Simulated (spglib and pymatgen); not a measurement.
This cell was written in a non-standard basis with a shifted origin.

```xyz
24
Lattice="-13.2922 -3.3445 2.9841 -4.9482 -6.8466 -7.7344 7.6098 1.3387 2.4268" Properties=species:S:1:pos:R:3 pbc="T T T"
Cu    -0.8346    -1.8387    -0.3974
Cu     0.5819    -3.9507    -3.6742
Cu    -9.4808    -5.7552    -2.7887
Cu    -6.6748    -3.8380     0.8687
Cu    -3.4454    -2.2980    -1.2300
Cu    -2.7841    -2.5268     1.4590
Cu    -2.0288    -4.4100    -4.5068
Cu    -5.7617    -5.7277    -0.9522
Ti     2.1267    -0.1124     3.2056
Ti    -0.6684    -0.6041     2.3142
Ti    -7.5703    -2.1878     2.7662
Ti    -9.5614    -4.1656     1.5507
Ti   -10.6725    -8.1422    -2.6988
Ti    -0.1010    -5.8783    -5.1059
Ti    -6.5943    -5.4276    -3.4707
Ti    -8.0778    -4.7966    -0.9600
Ti   -12.3565    -4.6573     0.6593
Ti    -8.5854    -7.4054    -4.6863
Ti    -1.4317    -3.1244    -2.4521
Ti   -15.4872    -8.9892    -4.2343
Ti    -4.2729    -4.1273     0.2534
Ti   -10.1895    -6.6967    -0.0472
Ti     1.6436    -1.5578     0.5540
Ti    -3.7992    -4.9359    -2.5793
```

Question: Determine the space group and list the independent atoms.

Answer: Cubic, point group m-3m, Pearson symbol cF96; the primitive cell holds 24 atoms. Sites, in one of the equivalent choices of origin:

Space group Fd-3m, origin choice 1 (No. 227); a = b = c = 11.4535 Å, α = β = γ = 90.00°

```json
[
 {"atom": "Ti", "site": "16c", "symmetry": ".-3m", "x": "0.1250", "y": "0.1250", "z": "0.1250"},
 {"atom": "Ti", "site": "48f", "symmetry": "2.mm", "x": "0.0000", "y": "0.0000", "z": "0.3163"},
 {"atom": "Cu", "site": "32e", "symmetry": ".3m", "x": "0.3358", "y": "0.3358", "z": "0.3358"}
]
```

Coordinates from mp-1192264 of the Materials Project (computed, not measured). Worked out with spglib and pymatgen to 0.01 Å.
